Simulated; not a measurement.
# CuI: one structure

```yaml
crystal:
  lattice:
    - [4.16606, 0.00000, 0.00000]
    - [-2.08303, 3.60791, 0.00000]
    - [0.00000, 0.00000, 6.42133]
  atoms:
    - { symbol: Cu, position: [0.00000, 0.00000, 0.00000] }
    - { symbol: Cu, position: [0.00000, 0.00000, 0.50000] }
    - { symbol: I, position: [0.33333, 0.66667, 0.25000] }
    - { symbol: I, position: [0.66667, 0.33333, 0.75000] }
```

Q: Reduce this cell to its standard setting and name the space group.

A: Hexagonal, point group 6/mmm, Pearson symbol hP4, NiAs type structure; the primitive cell holds 4 atoms. Sites, in one of the equivalent choices of origin:

Space group P6₃/mmc (No. 194); a = 4.1661 Å, b = 4.1661 Å, c = 6.4213 Å, α = 90.00°, β = 90.00°, γ = 120.00°

```tsv
atom	site	symmetry	x	y	z
Cu	2a	-3m.	0.0000	0.0000	0.0000
I	2c	-6m2	0.3333	0.6667	0.2500
```

The structure was relaxed: HSE06, not spin-polarised, no dispersion term. The cell is a decorated prototype, which may or may not be a known phase. By spglib and pymatgen, symprec 0.01 Å.
